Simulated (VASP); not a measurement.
# MnS with r2SCAN: from relaxation to properties, part 7 of 7

What structure does MnS take at this level, and what are its properties? The start is a computed cell from the Materials Project.

VASP 6.6.1, plane waves and PAW; the level of theory is named at each step.

Still holding for the runs below: The magnetic order is the lowest of the few collinear ones that converged above; longer or canted patterns were not tried.

So far, gap on the k-mesh (eV): step 3 (magnetic start: antiferromagnetic within the cell) 1.70; step 11 (density of states (r2SCAN)) 1.70; step 12 (field gradients at the nuclei (r2SCAN)) 1.67; step 13 (volume scan with r2SCAN) 1.44; step 14 (volume scan with r2SCAN (run 2)) 1.52.

## (15) Volume scan with r2SCAN (run 3)

Level of this step: r2SCAN, spin-polarised from an antiferromagnetic start; plane waves and PAW (Mn_pv, S) (VASP).

The input, INCAR:

```
SYSTEM = MnS
PREC = Accurate
ENCUT = 400
EDIFF = 1E-06
NELM = 100
ISMEAR = 0
SIGMA = 0.05
LREAL = .FALSE.
ALGO = Normal
METAGGA = R2SCAN
LASPH = .TRUE.
NBANDS = 27
ISPIN = 2
MAGMOM = 4.338 -4.338 0 0
LMAXMIX = 4
LORBIT = 11
LWAVE = .FALSE.
LCHARG = .FALSE.
KPAR = 8
ISIF = 2
```

The input, POSCAR:

```
MnS
1.0
   -3.6276250766      0.0000000000      0.0000000000
    1.8138125383     -3.1416154719      0.0000000000
    1.8138125383      1.0472051573      5.8898617202
Mn S
2 2
Direct
    0.0000000000      0.0000000000      0.0000000000
    0.0000000000      0.5000000000      0.5000000000
    0.4999991000      0.7499995500      0.2499986500
    0.5000009000      0.2500004500      0.7500013500
```

The input, KPOINTS:

```
Automatic mesh
0
Gamma
8 8 8
0 0 0
```

The projector-augmented-wave data sets are Mn_pv and S (PBE family, release 64).

Run with:

```sh
> mpirun -np 8 vasp_std
```

The log of the run:

```text
[... set-up lines as in an earlier step ...]
 entering main loop
       N       E                     dE             d eps       ncg     rms          rms(c)
DAV:   1     0.322314088246E+03    0.32231E+03   -0.18881E+04  7796   0.131E+03
DAV:   2    -0.316191315020E+02   -0.35393E+03   -0.34222E+03  7106   0.397E+02
DAV:   3    -0.577826662205E+02   -0.26164E+02   -0.25639E+02  8500   0.112E+02
DAV:   4    -0.585036451336E+02   -0.72098E+00   -0.71886E+00  8087   0.183E+01
[...]
DAV:  13    -0.499807591687E+02   -0.27804E-03   -0.92143E-05  8150   0.553E-02    0.617E-02
DAV:  14    -0.499807314305E+02    0.27738E-04   -0.46841E-06  8127   0.189E-02    0.369E-02
DAV:  15    -0.499807309024E+02    0.52808E-06   -0.78078E-06  7693   0.219E-02
   1 F= -.49980731E+02 E0= -.49980731E+02  d E =-.578567E-29  mag=    -0.0000
```

Run time: 75 s. Hardware: 8 MPI ranks of AMD EPYC 7R43, shared host; peak memory 1.9 GiB; 9.9 min of CPU time.

From OUTCAR (step 15):

```text
  Total        0.7497803      0.7497803      0.7498509      0.0000000      0.0000000      0.0000000
  in kB       17.8963343     17.8963343     17.8980190      0.0000000      0.0000000      0.0000000
  external PRESSURE =      17.8968959 kB  Pullay stress =       0.0000000 kB

 POSITION                                       TOTAL-FORCE (eV/Angst)
 -----------------------------------------------------------------------------------
      0.00000      0.00000      0.00000         0.000000      0.000000      0.000000
      1.81381     -1.04721      2.94493         0.000000     -0.000000     -0.000000
      0.00000     -2.09441      1.47246        -0.000000     -0.000000      0.000000
     -0.00000     -0.00000      4.41740        -0.000000     -0.000000      0.000000
 -----------------------------------------------------------------------------------
    total drift:                                0.000000     -0.000000      0.000000

  FREE ENERGIE OF THE ION-ELECTRON SYSTEM (eV)
  ---------------------------------------------------
  free  energy   TOTEN  =       -49.9807309024 eV

  energy  without entropy=      -49.9807309024  energy(sigma->0) =      -49.98073090

 magnetization (x)
# of ion       s       p       d       tot
------------------------------------------
    1        0.015   0.015   4.288   4.319
    2       -0.015  -0.015  -4.288  -4.319
    3        0.000   0.000   0.000   0.000
    4        0.000   0.000   0.000   0.000
--------------------------------------------------
tot          0.000   0.000   0.000   0.000

[... 1 part as in an earlier step ...]

[... 2 further parts left out ...]
[key lines of the parts left out:]
E-fermi :   6.9445
```

The pressure falls from 3.79 to 1.79 GPa.

The run ends at a pressure of 1.79 GPa.

## (16) Volume scan with r2SCAN (run 4)

INCAR is that of step 15.

The input, POSCAR:

```
MnS
1.0
   -3.6521368004      0.0000000000      0.0000000000
    1.8260684002     -3.1628432474      0.0000000000
    1.8260684002      1.0542810825      5.9296592904
Mn S
2 2
Direct
    0.0000000000      0.0000000000      0.0000000000
    0.0000000000      0.5000000000      0.5000000000
    0.4999991000      0.7499995500      0.2499986500
    0.5000009000      0.2500004500      0.7500013500
```

KPOINTS is that of step 15.

Run with:

```sh
> mpirun -np 8 vasp_std
```

The log of the run:

```text
[... set-up lines as in an earlier step ...]
 entering main loop
       N       E                     dE             d eps       ncg     rms          rms(c)
[... 13 cycles as in an earlier step ...]
DAV:  14    -0.499917830660E+02    0.21022E-04   -0.46640E-06  8068   0.189E-02    0.371E-02
DAV:  15    -0.499917823700E+02    0.69601E-06   -0.89442E-06  7782   0.230E-02
   1 F= -.49991782E+02 E0= -.49991782E+02  d E =-.539435E-22  mag=    -0.0000
```

Elapsed: 75 s, on 8 MPI ranks; peak memory 1.9 GiB; 9.9 min of CPU time.

OUTCAR, selected parts (step 16):

```text
  Total       -0.0126371     -0.0126371     -0.0058721      0.0000000     -0.0000000      0.0000000
  in kB       -0.2956002     -0.2956002     -0.1373573      0.0000000     -0.0000000      0.0000000
  external PRESSURE =      -0.2428526 kB  Pullay stress =       0.0000000 kB

 POSITION                                       TOTAL-FORCE (eV/Angst)
 -----------------------------------------------------------------------------------
      0.00000      0.00000      0.00000         0.000000      0.000000      0.000000
      1.82607     -1.05428      2.96483         0.000000      0.000000      0.000000
      0.00000     -2.10856      1.48241        -0.000000     -0.000000      0.000000
     -0.00000      0.00000      4.44725        -0.000000     -0.000000      0.000000
 -----------------------------------------------------------------------------------
    total drift:                                0.000000      0.000000      0.000000

  FREE ENERGIE OF THE ION-ELECTRON SYSTEM (eV)
  ---------------------------------------------------
  free  energy   TOTEN  =       -49.9917823700 eV

  energy  without entropy=      -49.9917823700  energy(sigma->0) =      -49.99178237

[... 3 parts as in an earlier step ...]

[... 1 further part left out ...]
[key lines of the parts left out:]
E-fermi :   6.6149
```

The pressure falls from 1.79 to -0.02 GPa.

The run ends at a pressure of -0.02 GPa.

## (17) Volume scan with r2SCAN (run 5)

INCAR is that of step 16.

The input, POSCAR:

```
MnS
1.0
   -3.6763238417      0.0000000000      0.0000000000
    1.8381619209     -3.1837898396      0.0000000000
    1.8381619209      1.0612632799      5.9689297017
Mn S
2 2
Direct
    0.0000000000      0.0000000000      0.0000000000
    0.0000000000      0.5000000000      0.5000000000
    0.4999991000      0.7499995500      0.2499986500
    0.5000009000      0.2500004500      0.7500013500
```

KPOINTS is that of step 16.

Run with:

```sh
> mpirun -np 8 vasp_std
```

The log of the run:

```text
[... set-up lines as in an earlier step ...]
 entering main loop
       N       E                     dE             d eps       ncg     rms          rms(c)
DAV:   1     0.316734194721E+03    0.31673E+03   -0.18959E+04  7820   0.129E+03
DAV:   2    -0.324014192066E+02   -0.34914E+03   -0.33745E+03  7129   0.391E+02
DAV:   3    -0.578847700808E+02   -0.25483E+02   -0.25046E+02  8325   0.111E+02
DAV:   4    -0.585639743710E+02   -0.67920E+00   -0.67712E+00  8172   0.181E+01
[...]
DAV:  13    -0.499879257595E+02   -0.24658E-03   -0.95115E-05  7658   0.575E-02    0.613E-02
DAV:  14    -0.499879093360E+02    0.16424E-04   -0.48376E-06  8184   0.197E-02    0.370E-02
DAV:  15    -0.499879091048E+02    0.23116E-06   -0.99440E-06  7833   0.240E-02
   1 F= -.49987909E+02 E0= -.49987909E+02  d E =-.135671E-16  mag=     0.0000
```

The job ended after 75 s (8 MPI ranks; peak memory 1.9 GiB; 9.9 min of CPU time).

From OUTCAR (step 17):

```text
  Total       -0.7299196     -0.7299196     -0.7254056      0.0000000     -0.0000000     -0.0000000
  in kB      -16.7390576    -16.7390576    -16.6355389      0.0000000     -0.0000000     -0.0000000
  external PRESSURE =     -16.7045513 kB  Pullay stress =       0.0000000 kB

 POSITION                                       TOTAL-FORCE (eV/Angst)
 -----------------------------------------------------------------------------------
      0.00000      0.00000      0.00000         0.000000      0.000000      0.000000
      1.83816     -1.06126      2.98446         0.000000     -0.000000     -0.000000
      0.00000     -2.12253      1.49222        -0.000000      0.000000      0.000000
      0.00000      0.00000      4.47671         0.000000      0.000000      0.000000
 -----------------------------------------------------------------------------------
    total drift:                                0.000000      0.000000      0.000000

  FREE ENERGIE OF THE ION-ELECTRON SYSTEM (eV)
  ---------------------------------------------------
  free  energy   TOTEN  =       -49.9879091048 eV

  energy  without entropy=      -49.9879091048  energy(sigma->0) =      -49.98790910

 magnetization (x)
# of ion       s       p       d       tot
------------------------------------------
    1        0.017   0.015   4.324   4.356
    2       -0.017  -0.015  -4.324  -4.356
    3        0.000   0.000   0.000   0.000
    4        0.000   0.000   0.000   0.000
--------------------------------------------------
tot          0.000   0.000   0.000   0.000

[... 1 part as in an earlier step ...]

[... 2 further parts left out ...]
[key lines of the parts left out:]
E-fermi :   6.3010
```

The pressure falls from -0.02 to -1.67 GPa.

The run ends at a pressure of -1.67 GPa.

## (18) Volume scan with r2SCAN (run 6)

INCAR is that of step 17.

The input, POSCAR:

```
MnS
1.0
   -3.7001967434      0.0000000000      0.0000000000
    1.8500983717     -3.2044643789      0.0000000000
    1.8500983717      1.0681547930      6.0076900715
Mn S
2 2
Direct
    0.0000000000      0.0000000000      0.0000000000
    0.0000000000      0.5000000000      0.5000000000
    0.4999991000      0.7499995500      0.2499986500
    0.5000009000      0.2500004500      0.7500013500
```

KPOINTS is that of step 17.

Run with:

```sh
> mpirun -np 8 vasp_std
```

The log of the run:

```text
[... set-up lines as in an earlier step ...]
 entering main loop
       N       E                     dE             d eps       ncg     rms          rms(c)
DAV:   1     0.315280118084E+03    0.31528E+03   -0.18902E+04  7820   0.129E+03
DAV:   2    -0.318246164176E+02   -0.34710E+03   -0.33561E+03  7152   0.389E+02
DAV:   3    -0.578534980109E+02   -0.26029E+02   -0.25510E+02  8562   0.110E+02
DAV:   4    -0.585740955856E+02   -0.72060E+00   -0.71833E+00  8142   0.180E+01
[...]
DAV:  17    -0.499710369450E+02    0.54144E-05   -0.19943E-07  3996   0.325E-03    0.145E-03
DAV:  18    -0.499710355150E+02    0.14300E-05   -0.27322E-08  3963   0.112E-03    0.508E-04
DAV:  19    -0.499710358136E+02   -0.29864E-06   -0.95733E-09  3936   0.647E-04
   1 F= -.49971036E+02 E0= -.49971036E+02  d E =-.181839E-12  mag=     0.0000
```

The job ended after 89 s (8 MPI ranks; peak memory 2 GiB; 12 min of CPU time).

From OUTCAR (step 18):

```text
  Total       -1.3939330     -1.3939330     -1.3935082      0.0000000     -0.0000000      0.0000000
  in kB      -31.3519598    -31.3519598    -31.3424063      0.0000000     -0.0000000      0.0000000
  external PRESSURE =     -31.3487753 kB  Pullay stress =       0.0000000 kB

 POSITION                                       TOTAL-FORCE (eV/Angst)
 -----------------------------------------------------------------------------------
      0.00000      0.00000      0.00000        -0.000000     -0.000000     -0.000000
      1.85010     -1.06815      3.00385        -0.000000     -0.000000      0.000000
      0.00000     -2.13631      1.50191         0.000000      0.000000     -0.000000
     -0.00000      0.00000      4.50578        -0.000000      0.000000     -0.000000
 -----------------------------------------------------------------------------------
    total drift:                                0.000000     -0.000000      0.000000

  FREE ENERGIE OF THE ION-ELECTRON SYSTEM (eV)
  ---------------------------------------------------
  free  energy   TOTEN  =       -49.9710358136 eV

  energy  without entropy=      -49.9710358136  energy(sigma->0) =      -49.97103581

 magnetization (x)
# of ion       s       p       d       tot
------------------------------------------
    1        0.018   0.015   4.340   4.373
    2       -0.018  -0.015  -4.340  -4.373
    3        0.000   0.000   0.000   0.000
    4        0.000   0.000   0.000   0.000
--------------------------------------------------
tot          0.000   0.000  -0.000  -0.000

[... 1 part as in an earlier step ...]

[... 2 further parts left out ...]
[key lines of the parts left out:]
E-fermi :   6.0014
```

The pressure falls from -1.67 to -3.13 GPa.

The run ends at a pressure of -3.13 GPa.

## (19) Volume scan with r2SCAN (run 7)

A prediction first. A least-squares parabola for the 6 pressures of evenly scaled cells so far, P = -0.03 -86.3 t +183 t² GPa with t = ln(V/V₁) and V₁ the volume at scale 1, gives -4.44 GPa at t = +0.0583.

INCAR is that of step 18.

The input, POSCAR:

```
MnS
1.0
   -3.7237655109      0.0000000000      0.0000000000
    1.8618827555     -3.2248755304      0.0000000000
    1.8618827555      1.0749585102      6.0459566451
Mn S
2 2
Direct
    0.0000000000      0.0000000000      0.0000000000
    0.0000000000      0.5000000000      0.5000000000
    0.4999991000      0.7499995500      0.2499986500
    0.5000009000      0.2500004500      0.7500013500
```

KPOINTS is that of step 18.

Run with:

```sh
> mpirun -np 8 vasp_std
```

The log of the run:

```text
[... set-up lines as in an earlier step ...]
 entering main loop
       N       E                     dE             d eps       ncg     rms          rms(c)
DAV:   1     0.311400256611E+03    0.31140E+03   -0.18958E+04  7892   0.128E+03
DAV:   2    -0.324660348168E+02   -0.34387E+03   -0.33255E+03  7132   0.387E+02
DAV:   3    -0.578882358860E+02   -0.25422E+02   -0.25000E+02  8539   0.109E+02
DAV:   4    -0.585740742913E+02   -0.68584E+00   -0.68388E+00  8096   0.178E+01
[...]
DAV:  17    -0.499418754334E+02    0.40740E-05   -0.18880E-07  4023   0.333E-03    0.125E-03
DAV:  18    -0.499418740822E+02    0.13513E-05   -0.25531E-08  3960   0.109E-03    0.446E-04
DAV:  19    -0.499418743258E+02   -0.24363E-06   -0.85149E-09  3903   0.630E-04
   1 F= -.49941874E+02 E0= -.49941874E+02  d E =-.326483E-11  mag=     0.0000
```

Wall time 93 s (8 MPI ranks); peak memory 2 GiB.

Parts of OUTCAR (step 19):

```text
  Total       -2.0297604     -2.0297604     -2.0314676      0.0000000     -0.0000000     -0.0000000
  in kB      -44.7914414    -44.7914414    -44.8291167      0.0000000     -0.0000000     -0.0000000
  external PRESSURE =     -44.8039998 kB  Pullay stress =       0.0000000 kB

 POSITION                                       TOTAL-FORCE (eV/Angst)
 -----------------------------------------------------------------------------------
      0.00000      0.00000      0.00000         0.000000      0.000000      0.000000
      1.86188     -1.07496      3.02298         0.000000     -0.000000     -0.000000
      0.00000     -2.14992      1.51148        -0.000000      0.000000      0.000000
      0.00000      0.00000      4.53448        -0.000000      0.000000      0.000000
 -----------------------------------------------------------------------------------
    total drift:                                0.000000      0.000000      0.000000

  FREE ENERGIE OF THE ION-ELECTRON SYSTEM (eV)
  ---------------------------------------------------
  free  energy   TOTEN  =       -49.9418743258 eV

  energy  without entropy=      -49.9418743258  energy(sigma->0) =      -49.94187433

 magnetization (x)
# of ion       s       p       d       tot
------------------------------------------
    1        0.019   0.015   4.355   4.390
    2       -0.019  -0.015  -4.355  -4.390
    3        0.000   0.000   0.000   0.000
    4        0.000   0.000   0.000   0.000
--------------------------------------------------
tot          0.000   0.000   0.000   0.000

[... 1 part as in an earlier step ...]

[... 2 further parts left out ...]
[key lines of the parts left out:]
E-fermi :   5.7432
```

The pressure falls from -3.13 to -4.48 GPa. The parabola predicted -4.44 GPa, +0.04 GPa off.

## (20) The series together

Times are for 8 MPI ranks of AMD EPYC 7R43, shared host. Results by setting:

```csv
no.,volume scale,energy above the lowest point (meV/atom),pressure (GPa),gap on the k-mesh (eV),time,memory (GiB)
1,0.94,21.26,6.015,1.439,86 s,1.9
2,0.96,9.92,3.786,1.521,88 s,1.9
3,0.98,2.76,1.790,1.599,75 s,1.9
4,1,0,-0.02429,1.673,75 s,1.9
5,1.02,0.97,-1.670,1.745,75 s,1.9
6,1.04,5.19,-3.135,1.813,89 s,2.0
7,1.06,12.48,-4.480,1.879,93 s,2.0
```

## (21) Fit for r2SCAN

This step: Birch-Murnaghan fit, r2SCAN; plane waves and PAW (VASP 6.6.1).

Derived from the runs above.

Numbers from this step:

| Quantity | Value |
| --- | --- |
| pressure derivative of the bulk modulus | 3.996 |
| r.m.s. error of the fit | 6.31e-5 eV/atom |
| minimum inside the sampled range | yes |
| bulk modulus | 85.30 GPa |
| equilibrium volume of the fit | 17.21 Å³/atom |

Energy above the fitted minimum against volume:

```csv
volume (Å³/atom),energy above the fitted minimum (eV/atom)
16.096,0.0213
16.439,0.0100
16.781,0.00285
17.124,8.4e-5
17.466,0.00105
17.808,0.00527
18.151,0.0126
```

The fit over cells of fixed shape and fractional positions puts the volume +0.50 % from the relaxed one. At a finite cutoff and mesh the minimum of the energy and the zero of the stress don't quite coincide, and the relaxation stops at a threshold.

## (22) Ionic relaxation at fixed cell (r2SCAN) with a changed input

This step: r2SCAN, spin-polarised from an antiferromagnetic start; plane waves and PAW (Mn_pv, S) (VASP 6.6.1).

This run is made with a changed input; what comes of it follows.

Changes to INCAR since step 19:

```diff
@@ -4,3 +4,3 @@
 EDIFF = 1E-06
-NELM = 100
+NELM = 85
 ISMEAR = 0
@@ -19,2 +19,5 @@
 KPAR = 8
+IBRION = 2
+NSW = 1
 ISIF = 2
+EDIFFG = -0.01
```

The input, POSCAR:

```
MnS
1.0
   -3.6521368004      0.0000000000      0.0000000000
    1.8260684002     -3.1628432474      0.0000000000
    1.8260684002      1.0542810825      5.9296592904
Mn S
2 2
Direct
    0.0000000000      0.0000000000      0.0000000000
    0.0000000000      0.5000000000      0.5000000000
    0.4999991000      0.7499995500      0.2499986500
    0.5000009000      0.2500004500      0.7500013500
```

KPOINTS is that of step 19.

Run with:

```sh
> mpirun -np 8 vasp_std
```

The log of the run:

```text
[... set-up lines as in an earlier step ...]
 entering main loop
       N       E                     dE             d eps       ncg     rms          rms(c)
[... 15 cycles as in an earlier step ...]
   1 F= -.49991782E+02 E0= -.49991782E+02  d E =-.499918E+02  mag=    -0.0000
 curvature:   0.00 expect dE= 0.000E+00 dE for cont linesearch  0.000E+00
 trial: gam= 0.00000 g(F)=  0.113E-39 g(S)=  0.000E+00 ort = 0.000E+00 (trialstep = 0.100E+01)
 search vector abs. value=  0.100E-09
 reached required accuracy - stopping structural energy minimisation
```

The job ended after 84 s (8 MPI ranks; peak memory 1.9 GiB; 11 min of CPU time).

OUTCAR, selected parts (step 22):

```text
   NELECT =      38.0000    total number of electrons

 E-fermi :   6.6149

 spin component 1
 k-point     1 :       0.0000    0.0000    0.0000
  band No.  band energies     occupation
    ...
     15       5.0241      1.00000
     16       5.0241      1.00000
     17       5.0830      1.00000
     18       5.1461      1.00000
     19       5.1463      1.00000
     20       8.6160      0.00000
     21       8.6168      0.00000
     22       8.7249      0.00000
     23      10.0024      0.00000
     24      10.0026      0.00000
    ...

 k-point     2 :       0.1250    0.0000   -0.0000
  band No.  band energies     occupation
    ...
     15       4.0928      1.00000
     16       4.4211      1.00000
     17       4.4727      1.00000
     18       5.6681      1.00000
     19       5.7412      1.00000
     20       8.5108      0.00000
     21       8.7841      0.00000
     22       8.7875      0.00000
     23       9.5690      0.00000
     24       9.5843      0.00000
    ...

[... 15 parts as in an earlier step ...]

[... 13 further parts left out ...]
```

The run converged. In energy (within 2 meV an atom) it ends like the sound relaxation.

Energy and pressure equal those of the sound run on this cell, within 0.05 meV an atom and 0.01 GPa.

Settings moved from the usual: NELM = 85 and NSW = 1.

## (23) Outcome

| Property | Result |
| --- | --- |
| relaxed volume | 17.12 Å³/atom |
| relaxed conventional cell a, b, c | 3.652, 3.652, 8.894 Å; angles 90.0, 90.0, 120.0° |
| space group after relaxing, within 0.02 Å | R-3m (No. 166) |
| moment of the cell (11×11×11 mesh) | 0 μB |
| largest site moment (11×11×11 mesh) | 4.34 μB on Mn1 |
| band gap | 1.67 eV, indirect (least direct gap of that run 2.12 eV) |
| gap among the points of the DOS mesh alone, an upper bound | 1.70 eV |
| largest field gradient Vzz | -4.51 V/Å² on S3 |
| bulk modulus from the fit | 85.3 GPa |
| volume from the fit | 17.2 Å³/atom |

With r2SCAN, MnS relaxes to 17.12 Å³/atom in space group R-3m, has an indirect gap of 1.67 eV, keeps moments of up to 4.34 μB (11×11×11 mesh) and has a bulk modulus of 85.3 GPa. Of 5 collinear starts at r2SCAN, the lowest ends antiferromagnetic. Bands along the symmetry lines (r2SCAN): On this path the gap is indirect, 1.67 eV, with the valence top at Z and the conduction bottom at F. The least direct gap is 2.12 eV. Semilocal functionals usually underestimate gaps. Only a few collinear orders were tried, on the cell as listed. No search among competing phases was made, and a listed structure need not be the one stable at ambient conditions. All values are for a static lattice at zero temperature.

[Lines on the potential files, build, host, timing and source positions are cut from VASP's logs without a mark.]

[Logs are printed without paths, hosts, clocks, repeated set-up lines and the standing remarks that a program may print on its own settings, such as how far it seeks lower states.]

[Hosts, paths, dates, database ids (printed as entryN), source tags and the programs' standing remarks are cut or masked in the printed files.]

[A measured line is paired with the nearest computed mode of its activity, which favours agreement.]

[In band tables of VASP the shares of atoms and orbitals are scaled to a sum of 1 inside the atoms' spheres.]
